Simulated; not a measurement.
Li2O (antifluorite type), a model cell with F and charge-balancing vacancies on random sites, cell Li60O28F4, with the crystal as the starting point [in the run: part of the species diffused; mean temperature 1244 K (target 1300 K); density 1.78 g/cm³, volume +11 % from the start crystal's; Γ point only, which a denser mesh shifts by 0.0 GPa in pressure and 0.00 eV/Å in forces].  Bonds are counted up to F-Li 3.02 Å, Li-O 2.98 Å.

Question: What distribution of Li-O-Li angles does the program with r2SCAN give?

Answer: mean 101°, standard deviation 32°.
```
angle (°) | p (1/°)
      1.5 |  0.0000
      4.5 |  0.0000
      7.5 |  0.0000
     10.5 |  0.0000
     13.5 |  0.0000
     16.5 |  0.0000
     19.5 |  0.0000
     22.5 |  0.0000
     25.5 |  0.0000
     28.5 |  0.0000
     31.5 |  0.0000
     34.5 |  0.0000
     37.5 |  0.0000
     40.5 |  0.0000
     43.5 |  0.0001
     46.5 |  0.0003
     49.5 | # 0.0006
     52.5 | ### 0.0016
     55.5 | ##### 0.0034
     58.5 | ########### 0.0067
     61.5 | ################## 0.0110
     64.5 | ######################## 0.0147
     67.5 | ############################# 0.0183
     70.5 | ############################## 0.0186
     73.5 | ############################ 0.0176
     76.5 | ######################### 0.0153
     79.5 | #################### 0.0126
     82.5 | ################ 0.0101
     85.5 | ############## 0.0087
     88.5 | ############# 0.0081
     91.5 | ############# 0.0083
     94.5 | ############## 0.0085
     97.5 | ############### 0.0096
    100.5 | ################# 0.0104
    103.5 | ################### 0.0120
    106.5 | #################### 0.0127
    109.5 | #################### 0.0127
    112.5 | #################### 0.0124
    115.5 | ################## 0.0114
    118.5 | ################ 0.0100
    121.5 | ############## 0.0085
    124.5 | ########## 0.0063
    127.5 | ######## 0.0049
    130.5 | ###### 0.0036
    133.5 | ##### 0.0028
    136.5 | ### 0.0021
    139.5 | ### 0.0019
    142.5 | ### 0.0016
    145.5 | ### 0.0019
    148.5 | ### 0.0021
    151.5 | #### 0.0026
    154.5 | ###### 0.0034
    157.5 | ####### 0.0042
    160.5 | ######## 0.0050
    163.5 | ######### 0.0058
    166.5 | ######### 0.0059
    169.5 | ########## 0.0060
    172.5 | ######## 0.0047
    175.5 | ##### 0.0032
    178.5 | ## 0.0012
```
